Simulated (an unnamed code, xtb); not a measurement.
One start, two levels: Y(CH3)3, start shape: trigonal planar.

```xyz
13

Y      0.0000     0.0000     0.0000
C     -0.1479     2.0619    -1.8926
H      0.1504     3.0027    -1.4299
H      0.5191     1.8398    -2.7256
H     -1.1708     2.1464    -2.2595
C     -2.2309    -0.6128     1.5820
H     -2.8380    -1.3654     1.0789
H     -1.8986    -0.9994     2.5454
H     -2.8249     0.2877     1.7378
C      2.3788    -1.4492     0.3106
H      2.3701    -2.3103    -0.3575
H      3.2282    -0.8105     0.0682
H      2.4646    -1.7910     1.3420
```
Charge 0, spin multiplicity 1.

With GFN2-xTB in xtb the first stationary point (first-order saddle, 49i cm⁻¹; Cs, pyramidal, angles summing to 325°, probably held by the symmetry of the start) lies 54.3 kJ/mol below the start; after following the imaginary mode down by a further 0.59 kJ/mol, the intended bonds are there, in a shape that is pyramidal, angles summing to 325°; point group C3.

Problem. What does PBE0-D3(BJ)/def2-TZVP with def2 ECPs, restricted (unnamed code) give from the same start?

Solution. The same connectivity: the first stationary point (probably a shallow saddle point (41i cm⁻¹; another run reaches a lower structure with the same bonds); Cs, pyramidal, angles summing to 332°, probably held by the symmetry of the start) lies 179.9 kJ/mol below the start; after following the imaginary mode down by a further 0.33 kJ/mol, the intended bonds are there, in a shape that is pyramidal, angles summing to 334°; point group C1.
Bonds (Å): Y1–C2 2.341, Y1–C6 2.340, Y1–C10 2.340, C2–H3 1.099, C2–H4 1.100, C2–H5 1.098, C6–H7 1.100, C6–H8 1.098, C6–H9 1.098, C10–H11 1.100, C10–H12 1.098, C10–H13 1.098; angles (°): C2–Y1–C6 111.2, C2–Y1–C10 111.1, C6–Y1–C10 111.3, Y1–C2–H3 110.6, Y1–C2–H4 114.2, Y1–C2–H5 112.2, H3–C2–H4 106.0, H3–C2–H5 106.8, H4–C2–H5 106.5, Y1–C6–H7 114.3, Y1–C6–H8 111.6, Y1–C6–H9 111.2, H7–C6–H8 106.3, H7–C6–H9 106.2 (the first ones only).  Bonds are judged by distance (1.2 times the sum of covalent radii, 1.32 for bridging hydrogen, 1.5 where pieces are held stiffly; atoms across a flat four-ring of two O, N, S or halogen bridges, and doubly bridged s-block atoms, are not joined).
